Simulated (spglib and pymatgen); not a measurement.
Space group Cmcm (No. 63); a = 7.2203 Å, b = 14.6868 Å, c = 6.1237 Å, α = β = γ = 90.00°

```json
[
 {"atom": "Cs", "site": "4c", "symmetry": "m2m", "x": "0.0000", "y": "0.2084", "z": "0.7500"},
 {"atom": "Cs", "site": "4c", "symmetry": "m2m", "x": "0.0000", "y": "0.4060", "z": "0.2500"},
 {"atom": "Ni", "site": "4a", "symmetry": "2/m..", "x": "0.0000", "y": "0.0000", "z": "0.0000"},
 {"atom": "As", "site": "8g", "symmetry": "..m", "x": "0.1671", "y": "0.0896", "z": "0.2500"}
]
```

Q: Describe the stacking of atomic layers parallel to (001) and the surface mesh of an ideal cut.

A: Surface mesh 7.220 Å × 8.183 Å, angle 116.2°, area 53.02 Å². The stacking repeats (up to a lateral shift) every 6.124 Å. Layers (atoms within 0.1 Å grouped), per mesh:

```csv
layer,height (Å),atoms,gap to next (Å)
1,0.00,Ni,1.53
2,1.53,As2 Cs2,1.53
3,3.06,Ni,1.53
4,4.59,As2 Cs2,1.53
```

Coordinates from mp-1206689 of the Materials Project (computed, not measured). (spglib and pymatgen; tolerance 0.01 Å.)
